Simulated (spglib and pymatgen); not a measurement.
NaAlSe₂ structure problem

```yaml
crystal:
  lattice:
    - [-3.81170, 3.81170, 3.17018]
    - [3.81170, -3.81170, 3.17018]
    - [3.81170, 3.81170, -3.17018]
  atoms:
    - { symbol: Na, position: [0.75000, 0.75000, 0.00000] }
    - { symbol: Na, position: [0.25000, 0.25000, 0.00000] }
    - { symbol: Al, position: [0.25000, 0.75000, 0.50000] }
    - { symbol: Al, position: [0.75000, 0.25000, 0.50000] }
    - { symbol: Se, position: [0.16833, 0.33167, 0.50000] }
    - { symbol: Se, position: [0.83167, 0.66833, 0.50000] }
    - { symbol: Se, position: [0.33167, 0.83167, 0.16334] }
    - { symbol: Se, position: [0.66833, 0.16833, 0.83666] }
```

Question: Write the same structure as an XYZ file.

Answer: 
```xyz
8
Lattice="-3.8117 3.8117 3.1702 3.8117 -3.8117 3.1702 3.8117 3.8117 -3.1702" Properties=species:S:1:pos:R:3 pbc="T T T"
Na     0.0000     0.0000     4.7553
Na     0.0000     0.0000     1.5851
Al     3.8117     0.0000     1.5851
Al     0.0000     3.8117     1.5851
Se     2.5285     1.2832     0.0000
Se     1.2832     2.5285     3.1702
Se     2.5285    -1.2832     3.1702
Se     1.2832     5.0949     0.0000
```

Structure: Materials Project mp-10166, relaxed with DFT. Worked out with spglib and pymatgen to 0.01 Å.
